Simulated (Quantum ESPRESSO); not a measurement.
Worked example: self-consistent single point of CdS (P1, 2 atoms in the cell) in Quantum ESPRESSO.

Computed with LDA (PZ), GBRV 1.5 ultrasoft (LDA) pseudopotentials (plane waves; Quantum ESPRESSO).

```
CdS
1.0
    0.00000     2.94295     2.94295
    2.94295     0.00000     2.94295
    2.94295     2.94295     0.00000
Cd S
1 1
Direct
  0.99446   0.00244   0.99792
  0.25554   0.24756   0.25208
```

Reference input (self-consistent single point, DFT, PBE, plane waves, GBRV 1.5 ultrasoft (PBE) pseudopotentials): ecutwfc = 40 Ry; ecutrho = 200 Ry; occupations = smearing; smearing = fd; degauss = 0.0036749 Ry; potentials = {Cd: cd_pbe_v1.uspp.F.UPF, S: s_pbe_v1.4.uspp.F.UPF}; K_POINTS = automatic 7 7 7 0 0 0; conv_thr = 1e-09 Ry. This run's input differs from it in these lines:

```diff
@@ -22,4 +22,4 @@
 ATOMIC_SPECIES
-Cd   112.4140  cd_pbe_v1.uspp.F.UPF
-S     32.0600  s_pbe_v1.4.uspp.F.UPF
+Cd   112.4140  cd_lda_v1.uspp.F.UPF
+S     32.0600  s_lda_v1.4.uspp.F.UPF
 CELL_PARAMETERS {angstrom}
```

Output, abridged:

```
     Self-consistent Calculation

     iteration #  1     ecut=    40.00 Ry     beta= 0.70

     Threshold (ethr) on eigenvalues was too large:
     Diagonalizing with lowered threshold

     negative rho (up, down):  2.106E-02 0.000E+00

     total energy              =    -138.64953266 Ry
     estimated scf accuracy    <       0.10185004 Ry

     iteration #  2     ecut=    40.00 Ry     beta= 0.70

     negative rho (up, down):  2.169E-02 0.000E+00

     total energy              =    -138.68189117 Ry
     estimated scf accuracy    <       0.06128761 Ry

     iteration #  3     ecut=    40.00 Ry     beta= 0.70

     negative rho (up, down):  2.185E-02 0.000E+00

     total energy              =    -138.69430865 Ry
     estimated scf accuracy    <       0.00052491 Ry

   [... 4 blocks of this kind left out ...]

     iteration #  8     ecut=    40.00 Ry     beta= 0.70

     negative rho (up, down):  2.193E-02 0.000E+00

     total energy              =    -138.69465935 Ry
     estimated scf accuracy    <          2.9E-09 Ry

     iteration #  9     ecut=    40.00 Ry     beta= 0.70

     negative rho (up, down):  2.193E-02 0.000E+00
     End of self-consistent calculation

     Number of k-points >= 100: set verbosity='high' to print the bands.

     the Fermi energy is     5.4265 ev

!    total energy              =    -138.69465935 Ry
     estimated scf accuracy    <          6.4E-10 Ry
     smearing contrib. (-TS)   =      -0.00000033 Ry
     internal energy E=F+TS    =    -138.69465902 Ry

     convergence has been achieved in   9 iterations

     negative rho (up, down):  2.193E-02 0.000E+00

     Forces acting on atoms (cartesian axes, Ry/au):

     atom    1 type  1   force =    -0.00090972    0.00760055    0.00316763
     atom    2 type  2   force =     0.00090972   -0.00760055   -0.00316763

     Total force =     0.011716     Total SCF correction =     0.000005

     negative rho (up, down):  2.193E-02 0.000E+00
          total   stress  (Ry/bohr**3)                   (kbar)     P=      -37.33
  -0.00025250  -0.00001966  -0.00004738          -37.14       -2.89       -6.97
  -0.00001966  -0.00025581   0.00000543           -2.89      -37.63        0.80
  -0.00004738   0.00000543  -0.00025304           -6.97        0.80      -37.22

   JOB DONE.
```

The run converged in 9 iterations. Against the reference run the pressure goes from 1.30 to -3.73 GPa, the largest force goes from 0.230 to 0.213 eV/Å and the gap on the mesh goes from 1.046 to 0.762 eV.

The starting cell comes from a database of computed structures (which also holds hypothetical and non-ambient phases and stackings), without a prior relaxation at this level. Its atoms were displaced at random from the sites of space group no. 216. With a pressure of about -4 GPa the cell is away from its equilibrium volume at this level.

Cost on one core of a shared machine: roughly 70 s.
